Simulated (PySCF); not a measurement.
Gas-phase reaction: 2 CF + 2 F = C₂F₄

Energies from PySCF, thermal terms from the rigid-rotor harmonic-oscillator model, ideal gas at 1 bar. Table values come from the NASA 1993 polynomials. After a fit of one offset per element over all species, the range-separated, M06-2X, PBE0/def2-QZVP and CCSD(T)/def2-TZVPP enthalpies, where run, lie to one side of the table for CF (-15 kJ/mol), C₂F₄ (-34 kJ/mol): a fault of the table's entry, another state or a shared error of the levels is possible; this was not checked at source. † marks an energy on the PBE0/def2-TZVP geometry and frequencies; other levels use their own. MP2 and CCSD(T) freeze the core. Open shells (unrestricted): CF (multiplicity 2, electronic degeneracy 4), F (multiplicity 2, electronic degeneracy 6); the rest are closed-shell singlets. Spin-orbit splitting is ignored; it lowers the true energy and changes the entropy of CF, F. B3LYP is the form with VWN-RPA correlation. MP2 isn't extrapolated to the basis-set limit; its ΔH°(298 K) is -1347.4 kJ in def2-SVP and -1375.2 kJ in def2-TZVPP. CCSD(T) isn't extrapolated to the basis-set limit; its ΔH°(298 K) is -1263.8 kJ in def2-SVP and -1281.4 kJ in def2-TZVPP. The harmonic model lacks anharmonicity and excited electronic states, which grow with temperature; levels with a mode under 35 cm⁻¹ are left out. The table's entry may be an old estimate for CF, C₂F₄ (not checked at source).

```tsv
level	ΔH°(298 K), kJ	minus table	ΔG°(1600 K), kJ
table	-1327.8	-	-608.6
B3LYP/def2-TZVP†	-1293.6	34.2	-569.2
CCSD(T)/def2-SVP†	-1263.8	64.0	-539.4
HF/def2-TZVP†	-870.2	457.6	-145.8
MP2/def2-TZVPP†	-1375.2	-47.4	-650.8
PBE0/def2-QZVP†	-1341.2	-13.4	-616.9
PBE0/def2-TZVP	-1341.6	-13.8	-617.2
ωB97M-V/def2-TZVP†	-1325.2	2.6	-600.9
ωB97X-V/def2-TZVP†	-1320.0	7.8	-595.6
```
